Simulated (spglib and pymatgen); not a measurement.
Simulated powder pattern, Fe Kα, λ = 1.93735 Å (kinematic, ideal powder, no thermal factors, no anomalous dispersion; the 14 strongest lines at most, above 1 %, up to 2θ = 90°):

```tsv
2θ (°)	I/Imax (%)
29.02	2.8
33.32	4.6
41.31	95
41.71	100
54.40	7.1
60.16	33
69.98	7.7
75.87	35
76.13	19
84.90	29
85.69	2.0
```

Q: Which structure gives this pattern?
A) Gd3In, Pm-3m (No. 221), a = b = c = 4.8902 Å, α = β = γ = 90.00°
B) InAs, F-43m (No. 216), a = b = c = 6.1071 Å, α = β = γ = 90.00°
C) InSe, R3m, hexagonal axes (No. 160), a = b = 4.0467 Å, c = 25.8256 Å, α = β = 90.00°, γ = 120.00°
D) Gd2In, P6₃/mmc (No. 194), a = b = 5.4423 Å, c = 6.7569 Å, α = β = 90.00°, γ = 120.00°

A: D, Gd2In, P6₃/mmc (No. 194), a = b = 5.4423 Å, c = 6.7569 Å, α = β = 90.00°, γ = 120.00°

Other candidates: Gd3In, DFT-relaxed, Materials Project mp-1184479; InAs, DFT-relaxed, Materials Project mp-20305; InSe, DFT-relaxed, Materials Project mp-22691.

Structure: Materials Project mp-638079, relaxed with DFT. Worked out with spglib and pymatgen to 0.01 Å.
